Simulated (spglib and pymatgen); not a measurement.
```
Tm(SiPt)2
1.0
   -2.06457     2.06457     4.91758
    2.06457    -2.06457     4.91758
    2.06457     2.06457    -4.91758
Tm Si Pt
1 2 2
Direct
  0.00000   0.00000   0.00000
  0.61623   0.61623   0.00000
  0.38377   0.38377   0.00000
  0.75000   0.25000   0.50000
  0.25000   0.75000   0.50000
```

Q: Give the reciprocal lattice vectors (with 2π) and the volume of the Brillouin zone.

A: rows in 1/Å:
```
0.0000  1.5217  0.6388
1.5217  0.0000  0.6388
1.5217  1.5217  0.0000
```

Zone volume 2.958 Å⁻³.

Q: How many irreducible k-points remain of a Γ-centred 16×16×16 mesh, with time reversal?

A: 349 of 4096.

Structure: Materials Project mp-7108, relaxed with DFT. By spglib and pymatgen, symprec 0.01 Å.
